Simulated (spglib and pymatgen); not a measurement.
Space group P-6m2 (No. 187); a = b = 4.077 Å, c = 4.096 Å, α = β = 90.00°, γ = 120.00°

| atom | site | symmetry | x | y | z |
|---|---|---|---|---|---|
| Yb | 1a | -6m2 | 0.0000 | 0.0000 | 0.0000 |
| P | 1f | -6m2 | 0.6667 | 0.3333 | 0.5000 |
| Pt | 1d | -6m2 | 0.3333 | 0.6667 | 0.5000 |

Which reflections appear in the electron diffraction pattern down [112]?

one of each Friedel pair, out to 0.85 1/Å (kinematic intensities, thin crystal, no double diffraction; above 0.5 % of the strongest):

```csv
hkl,g (1/Å),d (Å),I (%)
1 -1 0,0.283,3.530,28
1 1 -1,0.548,1.825,8.7
2 -2 0,0.566,1.765,16
2 0 -1,0.617,1.621,100
0 2 -1,0.617,1.621,100
3 -1 -1,0.788,1.269,62
1 -3 1,0.788,1.269,62
3 -3 0,0.850,1.177,91
```

Coordinates from mp-9828 of the Materials Project (computed, not measured). By spglib and pymatgen, symprec 0.01 Å.
